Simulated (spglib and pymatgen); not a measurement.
# Cd8Ag5: a form to analyse

```cif
data_Ag20Cd32
_chemical_formula_sum 'Cd32 Ag20'
_space_group_name_H-M_alt 'I-43m'
_space_group_IT_number 217
_space_group_name_Hall 'I -4 2 3'
_cell_length_a 10.03235
_cell_length_b 10.03235
_cell_length_c 10.03235
_cell_angle_alpha 90.000
_cell_angle_beta 90.000
_cell_angle_gamma 90.000
loop_
_atom_site_label
_atom_site_type_symbol
_atom_site_symmetry_multiplicity
_atom_site_Wyckoff_symbol
_atom_site_fract_x
_atom_site_fract_y
_atom_site_fract_z
_atom_site_occupancy
Cd1 Cd 24 g 0.03485 0.31355 0.31355 1
Cd2 Cd 8 c 0.10966 0.10966 0.10966 1
Ag1 Ag 8 c 0.32744 0.32744 0.32744 1
Ag2 Ag 12 e 0.00000 0.00000 0.35695 1
```

Problem. Which lines does a powder of this crystal give with Cu Kα1 radiation (λ = 1.54056 Å)?

Solution. Simulated powder pattern, Cu Kα1, λ = 1.54056 Å (kinematic, ideal powder, no thermal factors, no anomalous dispersion; the 30 strongest lines at most, above 1 %, up to 2θ = 90°):

| 2θ (°) | d (Å) | I/Imax (%) | hkl |
|---|---|---|---|
| 30.85 | 2.896 | 5.8 | (222) |
| 33.39 | 2.681 | 4.8 | (321) |
| 38.02 | 2.365 | 100 | (330)+(411) |
| 40.16 | 2.243 | 1.1 | (420) |
| 42.22 | 2.139 | 5.1 | (332) |
| 44.19 | 2.048 | 2.9 | (422) |
| 46.10 | 1.968 | 3.1 | (510)+(431) |
| 49.74 | 1.832 | 1.5 | (521) |
| 54.86 | 1.672 | 9.5 | (600)+(442) |
| 56.50 | 1.627 | 1.9 | (611)+(532) |
| 62.76 | 1.479 | 3.6 | (631) |
| 64.27 | 1.448 | 5.3 | (444) |
| 65.76 | 1.419 | 3.4 | (550)+(543) |
| 68.70 | 1.365 | 20 | (633)+(721) |
| 70.14 | 1.341 | 1.1 | (642) |
| 74.39 | 1.274 | 2.1 | (732)+(651) |
| 77.18 | 1.235 | 10 | (741)+(811) |
| 78.56 | 1.217 | 1.4 | (820)+(644) |
| 81.31 | 1.182 | 3.8 | (660)+(822) |
| 84.03 | 1.151 | 1.7 | (662) |
| 85.39 | 1.136 | 1.1 | (752) |
| 88.10 | 1.108 | 1.0 | (833)+(910) |

Structure: Materials Project mp-567857, relaxed with DFT. By spglib and pymatgen, symprec 0.01 Å.
